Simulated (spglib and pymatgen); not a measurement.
# NiTePd in Pnma

```cif
data_Ni4Pd4Te4
_chemical_formula_sum 'Ni4 Te4 Pd4'
_space_group_name_H-M_alt 'Pnma'
_space_group_IT_number 62
_space_group_name_Hall '-P 2ac 2n'
_cell_length_a 8.37510
_cell_length_b 3.79668
_cell_length_c 6.27709
_cell_angle_alpha 90.000
_cell_angle_beta 90.000
_cell_angle_gamma 90.000
loop_
_atom_site_label
_atom_site_type_symbol
_atom_site_symmetry_multiplicity
_atom_site_Wyckoff_symbol
_atom_site_fract_x
_atom_site_fract_y
_atom_site_fract_z
_atom_site_occupancy
Ni1 Ni 4 c 0.10547 0.25000 0.48927 1
Te1 Te 4 c 0.34350 0.25000 0.23796 1
Pd1 Pd 4 c 0.08564 0.75000 0.15269 1
```

Problem. Decompose the zone-centre vibrations into irreducible representations and say which are IR or Raman active.

Solution. Point group mmm, 12 atoms in the primitive cell, 36 modes. Γ = 6Ag + 3B1g + 6B2g + 3B3g + 3Au + 6B1u + 3B2u + 6B3u. Acoustic: B1u + B2u + B3u. IR active: 5B1u + 2B2u + 5B3u. Raman active: 6Ag + 3B1g + 6B2g + 3B3g. Silent: 3Au. (Labels as in phonopy's character tables, standard setting.)

Problem. State what symmetry allows for the dielectric, piezoelectric and elastic tensors.

Solution. 
```
Property                                                                               Result
------------------------  -------------------------------------------------------------------
Point group                                                                               mmm
Centre of inversion                                                                       yes
Chiral (Sohncke) group                                                                     no
Spontaneous polarisation                                                            forbidden
Dielectric tensor                                       3 independent; non-zero ε11, ε22, ε33
Piezoelectric tensor                                                                 all zero
Elastic tensor            9 independent; non-zero C11, C12, C13, C22, C23, C33, C44, C55, C66
```

(Cartesian frame: a along x, b in the xy plane; Voigt indices.)

Coordinates from mp-569511 of the Materials Project (computed, not measured). Worked out with spglib and pymatgen to 0.01 Å.
